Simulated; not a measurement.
Worked example: self-consistent single point of Bi2Se3 (R3m, 5 atoms in the cell) in the unnamed code.

Method of the run: PBE (plane waves, PAW; the unnamed code).

The change in words: lattice scaled by 0.98; kpoints.mp_grid.grid: 6 6 6 → 10 10 10. Reference geometry:
```
Bi2Se3
1.0
    9.66929    -2.08035     0.00000
    9.66929     2.08035     0.00000
    9.22170     0.00000     3.57537
Bi Se
2 3
Cartesian
 11.50228   0.00000   1.43993
 17.10761   0.00000   2.14164
  0.00000   0.00000   0.00000
  6.05478   0.00000   0.75798
 22.50550   0.00000   2.81739
```

Reference input (self-consistent single point, DFT, PBE, plane waves, default PAW files): basis.ecutwfc = 420 eV; kpoints.mp_grid.grid = 6 6 6; hamiltonian.xc = pbe; hamiltonian.pseudopotentials = {kind: paw} (the program's default PAW files); scf.occupations.method = fermi_dirac; scf.occupations.width = 0.02 eV. This run's input differs from it in these lines:

Input for the unnamed code:
```diff
@@ -2,11 +2,11 @@
   lattice:
-    - [9.669288, -2.080350, 0.000000]
-    - [9.669288, 2.080350, 0.000000]
-    - [9.221700, 0.000000, 3.575365]
+    - [9.475902, -2.038743, 0.000000]
+    - [9.475902, 2.038743, 0.000000]
+    - [9.037266, 0.000000, 3.503858]
   atoms:
-    - { symbol: Bi, position_ang: [11.502280, 0.000000, 1.439932] }
-    - { symbol: Bi, position_ang: [17.107605, -0.000000, 2.141644] }
+    - { symbol: Bi, position_ang: [11.272234, 0.000000, 1.411133] }
+    - { symbol: Bi, position_ang: [16.765453, 0.000000, 2.098811] }
     - { symbol: Se, position_ang: [0.000000, 0.000000, 0.000000] }
-    - { symbol: Se, position_ang: [6.054779, -0.000000, 0.757977] }
-    - { symbol: Se, position_ang: [22.505497, 0.000000, 2.817388] }
+    - { symbol: Se, position_ang: [5.933683, 0.000000, 0.742818] }
+    - { symbol: Se, position_ang: [22.055387, 0.000000, 2.761040] }
 basis:
@@ -14,3 +14,3 @@
 kpoints:
-  mp_grid: { grid: [6, 6, 6] }
+  mp_grid: { grid: [10, 10, 10] }
 hamiltonian:
```

Output (repeated stretches shortened):

```
SCF iter   1: F=—  HF=-41201.995668 eV  |F-HF|=—  |Δ(HF+E_count)|=         —  Δρ=1.36e-3  dr2=2.83e-3  ethr=1.77e-3  ⟨swp⟩=7.6  Hψ=21783  notcnv=0  defer=7
all-band conjugate gradients solve this SCF's bands
preconditioner: auto → Resta (q_TF=auto, 2.489 Å⁻¹)
SCF iter   2: F=—  HF=-41201.993791 eV  |F-HF|=—  |Δ(HF+E_count)|=   1.88e-3  Δρ=6.22e-4  dr2=4.23e-4  ethr=3.62e-6  ⟨swp⟩=2.1  Hψ=11637  notcnv=0  defer=185
   [... lines left out ...]
SCF iter   4: F=—  HF=-41201.994087 eV  |F-HF|=—  |Δ(HF+E_count)|=   7.45e-5  Δρ=8.67e-5  dr2=1.48e-5  ethr=9.26e-8  ⟨swp⟩=2.0  Hψ=9566  notcnv=0  defer=185
SCF iter   5: F=—  HF=-41201.994096 eV  |F-HF|=—  |Δ(HF+E_count)|=   9.21e-6  Δρ=3.81e-5  dr2=7.36e-6  ethr=1.90e-8  ⟨swp⟩=2.1  Hψ=9786  notcnv=0  defer=185
SCF iter   6: F=—  HF=-41201.994097 eV  |F-HF|=—  |Δ(HF+E_count)|=   1.29e-6  Δρ=1.52e-5  dr2=3.93e-7  ethr=9.44e-9  ⟨swp⟩=2.0  Hψ=6307  notcnv=0  defer=185
SCF iter   7: F=-41201.994098 eV  HF=-41201.994098 eV  |F-HF|=3.68e-8  |Δ(HF+E_count)|=   3.94e-7  Δρ=6.14e-6  dr2=6.23e-8  ethr=1.28e-10  ⟨swp⟩=9.9  Hψ=24862  notcnv=0
SCF 1 converged in 7 iterations: F = -41201.994098 eV  dr2 = 6.23e-8
Free energy (F): -41201.994098 eV
Internal energy: -41201.994096 eV  (E = F + TS)
E sigma→0 (E₀):  -41201.994097 eV
Entropy (-TS):   -0.000001 eV (-0.000 meV/atom)
Fermi energy:    9.960502 eV
--- Forces (eV/Å), atoms counted from 1 ---
  atom   1  Bi    -0.90454596    -0.00000000    -0.11323705
  atom   2  Bi     0.51241328     0.00000000     0.06414728
  atom   3  Se     0.10814547     0.00000000     0.01353837
  atom   4  Se    -0.65476518    -0.00000000    -0.08196784
  atom   5  Se     0.93874770     0.00000000     0.11751865
--- Stress (GPa, compression-positive) ---
        6.326924      -0.000000      -0.035678
       -0.000000       6.611925       0.000000
       -0.035678       0.000000       6.607459
  P = ⅓ Tr σ = 6.5154 GPa (65.154 kbar)
  The stress holds the Pulay correction. Without it, at fixed plane waves, as pw.x and ABINIT print it: P = 6.4906 GPa
```

The run converged in 7 iterations. Against the reference run the free energy rises by 43.7 meV/atom, the pressure goes from 2.01 to 6.52 GPa, the largest force goes from 0.676 to 0.946 eV/Å and the gap on the mesh goes from 0.295 to 0.260 eV.

The starting cell has typed, rounded lattice constants, without a prior relaxation at this level. Its lattice was rescaled by up to half a per cent. One atom was moved a little off its site on purpose. For this run, on top of that: lattice scaled by 0.98. Spin-orbit coupling is off. With a pressure of about 7 GPa the cell is away from its equilibrium volume at this level. The unnamed code's pressure includes its estimate of the finite-basis (Pulay) stress.

Cost on one core of a shared machine: roughly 50 s.
